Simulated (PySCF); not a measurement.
Gas-phase reaction: 2 AlCl + 4 H = AlHCl2 + AlH3

Method: PySCF energies plus ideal-gas RRHO corrections (1 bar). † marks an energy on the PBE0/def2-TZVP geometry and frequencies; other levels use their own. CCSD(T) freezes the core. 6-31G* has spherical d functions here. Open shells (unrestricted): H (multiplicity 2); the rest are closed-shell singlets. B3LYP is the form with VWN-RPA correlation. AlHCl2, AlH3: computed as isolated molecules; such fragments, hydroxides, amides, oligomers or adducts are transient or little studied in the gas. CCSD(T) isn't extrapolated to the basis-set limit; its ΔH°(298 K) is -955.7 kJ in def2-SVP and -987.1 kJ in def2-TZVPP. The harmonic model lacks anharmonicity and excited electronic states, which grow with temperature; levels with a mode under 35 cm⁻¹ are left out.

| level | ΔE electronic, kJ | ΔH°(298 K), kJ | ΔS°(298 K), J/K | ΔG°(1600 K), kJ |
|---|---|---|---|---|
| B3LYP/6-31G* | -1027 | -977 | -419 | -266 |
| B3LYP/def2-TZVP† | -1037 | -987 | -419 | -277 |
| BLYP/def2-TZVP† | -1004 | -955 | -419 | -244 |
| CCSD(T)/def2-SVP† | -1005 | -956 | -419 | -245 |
| CCSD(T)/def2-TZVPP† | -1037 | -987 | -419 | -277 |
| HF/6-31G* | -836 | -783 | -421 | -66 |
| PBE/def2-TZVP† | -989 | -940 | -419 | -229 |
| PBE0/def2-SVP† | -1015 | -965 | -419 | -255 |
ΔH° is lowest at CCSD(T)/def2-TZVPP† and highest at HF/6-31G*. No reference value is set beside these.
